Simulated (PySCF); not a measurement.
Gas-phase reaction: 2 Al(OH)3 → 2 AlH + 3 O2 + 4 H

Computed with PySCF (xtb for GFN2) and rigid-rotor harmonic-oscillator thermochemistry at 1 bar. † marks an energy on the PBE0/def2-TZVP geometry and frequencies; other levels use their own. MP2 and CCSD(T) freeze the core. Open shells (unrestricted): O2 (multiplicity 3), H (multiplicity 2); the rest are closed-shell singlets. GFN2 has no spin-polarisation term. Al(OH)3: computed as isolated molecules; such fragments, hydroxides, amides, oligomers or adducts are transient or little studied in the gas. MP2 isn't extrapolated to the basis-set limit; its ΔH°(298 K) is 3124.3 kJ in def2-SVP and 3367.3 kJ in def2-TZVPP. CCSD(T) isn't extrapolated to the basis-set limit; its ΔH°(298 K) is 3046.4 kJ in def2-SVP and 3271.7 kJ in def2-TZVPP. The harmonic model lacks anharmonicity and excited electronic states, which grow with temperature; levels with a mode under 35 cm⁻¹ are left out.

| level | ΔE electronic, kJ | ΔH°(298 K), kJ | ΔS°(298 K), J/K | ΔG°(1400 K), kJ |
|---|---|---|---|---|
| CCSD(T)/def2-SVP† | 3182 | 3046 | 841 | 1857 |
| CCSD(T)/def2-TZVPP† | 3407 | 3272 | 841 | 2083 |
| GFN2-xTB | 4418 | 4293 | 832 | 3122 |
| M06-2X/def2-TZVP† | 3435 | 3299 | 841 | 2110 |
| MP2/def2-SVP† | 3260 | 3124 | 841 | 1935 |
| LDA/def2-TZVP† | 3526 | 3391 | 841 | 2202 |
| ωB97M-V/def2-TZVP† | 3374 | 3239 | 841 | 2050 |
ΔH° is lowest at CCSD(T)/def2-SVP† and highest at GFN2-xTB. No reference value is set beside these.
